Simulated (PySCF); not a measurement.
Gas-phase reaction: VOF₃ + F₂O = VF₅ + O₂

Energies from PySCF (xtb for GFN2), thermal terms from the rigid-rotor harmonic-oscillator model, ideal gas at 1 bar. † marks an energy on the PBE0/def2-TZVP geometry and frequencies; other levels use their own. MP2 and CCSD(T) freeze the core. Open shells (unrestricted): O₂ (multiplicity 3); the rest are closed-shell singlets. GFN2 has no spin-polarisation term. MP2 isn't extrapolated to the basis-set limit; its ΔH°(298 K) is -202.9 kJ in def2-SVP and -185.7 kJ in def2-TZVPP. CCSD(T) isn't extrapolated to the basis-set limit; its ΔH°(298 K) is -239.9 kJ in def2-SVP and -247.2 kJ in def2-TZVPP. The harmonic model lacks anharmonicity and excited electronic states, which grow with temperature; levels with a mode under 35 cm⁻¹ are left out. Soft modes under 120 cm⁻¹ make the harmonic entropy rough for VF₅. Warning, large T1 diagnostic: VF₅, VOF₃ (CCSD(T)/def2-SVP†).

```json
[
 {"level": "BLYP/def2-TZVP†", "ΔE electronic, kJ": "-286", "ΔH°(298 K), kJ": "-284", "ΔS°(298 K), J/K": "-19", "ΔG°(1800 K), kJ": "-259"},
 {"level": "CCSD(T)/def2-SVP†", "ΔE electronic, kJ": "-241", "ΔH°(298 K), kJ": "-240", "ΔS°(298 K), J/K": "-19", "ΔG°(1800 K), kJ": "-215"},
 {"level": "GFN2-xTB", "ΔE electronic, kJ": "-191", "ΔH°(298 K), kJ": "-190", "ΔS°(298 K), J/K": "-23", "ΔG°(1800 K), kJ": "-158"},
 {"level": "MP2/def2-SVP†", "ΔE electronic, kJ": "-204", "ΔH°(298 K), kJ": "-203", "ΔS°(298 K), J/K": "-19", "ΔG°(1800 K), kJ": "-178"},
 {"level": "MP2/def2-TZVPP†", "ΔE electronic, kJ": "-187", "ΔH°(298 K), kJ": "-186", "ΔS°(298 K), J/K": "-19", "ΔG°(1800 K), kJ": "-160"},
 {"level": "PBE/def2-TZVP†", "ΔE electronic, kJ": "-285", "ΔH°(298 K), kJ": "-284", "ΔS°(298 K), J/K": "-19", "ΔG°(1800 K), kJ": "-259"},
 {"level": "PBE0/def2-SVP†", "ΔE electronic, kJ": "-302", "ΔH°(298 K), kJ": "-301", "ΔS°(298 K), J/K": "-19", "ΔG°(1800 K), kJ": "-275"},
 {"level": "r2SCAN/def2-TZVP†", "ΔE electronic, kJ": "-327", "ΔH°(298 K), kJ": "-326", "ΔS°(298 K), J/K": "-19", "ΔG°(1800 K), kJ": "-301"},
 {"level": "LDA/def2-TZVP†", "ΔE electronic, kJ": "-286", "ΔH°(298 K), kJ": "-285", "ΔS°(298 K), J/K": "-19", "ΔG°(1800 K), kJ": "-260"},
 {"level": "ωB97X-V/def2-TZVP†", "ΔE electronic, kJ": "-288", "ΔH°(298 K), kJ": "-287", "ΔS°(298 K), J/K": "-19", "ΔG°(1800 K), kJ": "-261"}
]
```
ΔH° is lowest at r2SCAN/def2-TZVP† and highest at MP2/def2-TZVPP†. No reference value is set beside these.
